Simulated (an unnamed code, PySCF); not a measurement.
Gas-phase reaction in SMILES: Cl/C=C\Cl + 2 C (CH4) -> C=C (C2H4) + 2 CCl (CH3Cl) [chloromethane]
Geometries: B3LYP-D3(BJ)/def2-TZVP minima from the unnamed code.

Wanted: bond separation energy (enthalpy at 298 K, with B3LYP-D3(BJ) rigid-rotor harmonic-oscillator terms from PySCF), in kcal/mol. Valence correlation only, unless marked. No spin-orbit coupling. Non-relativistic. CBS(X,Y): correlation extrapolated as X^-3; Hartree-Fock from the larger set.

From measured enthalpies of formation at 298 K: 7.6 kcal/mol (Cl/C=C\Cl 1.1, CRC Handbook; C (CH4) -17.8, ATcT 1.112; C=C (C2H4) 12.6, ATcT 1.112; CCl (CH3Cl) -19.7, ATcT 1.112). It holds spin-orbit effects, which the calculations lack, and core correlation, which the frozen-core levels lack. This is an older compilation, not checked against later work.

| level | program | bond separation energy (kcal/mol) | error against measurement |
|---|---|---|---|
| HF/def2-TZVPD | PySCF | 1.7 | -5.9 |
| revPBE/def2-TZVPD | unnamed code | 9.8 | 2.2 |
| r2SCAN/def2-TZVPD | unnamed code | 11.3 | 3.7 |
| B3LYP-D3(BJ)/def2-TZVPD | unnamed code + dftd3 | 8.9 | 1.3 |
| PBE0-D4/def2-TZVP | unnamed code + dftd4 | 10.6 | 3.0 |
| BHLYP/def2-TZVPD | unnamed code | 6.1 | -1.5 |
| RI-MP2/CBS(aug-cc-pV(T+d)Z,aug-cc-pV(Q+d)Z) | unnamed code | 10.6 | 3.0 |
| SCS-MP2/cc-pV(D+d)Z | unnamed code | 9.7 | 2.1 |
| CCSD/cc-pwCVTZ | unnamed code | 7.4 | -0.2 |
| CCSD(T)/CBS(cc-pV(T+d)Z,cc-pV(Q+d)Z) | unnamed code | 8.3 | 0.7 |
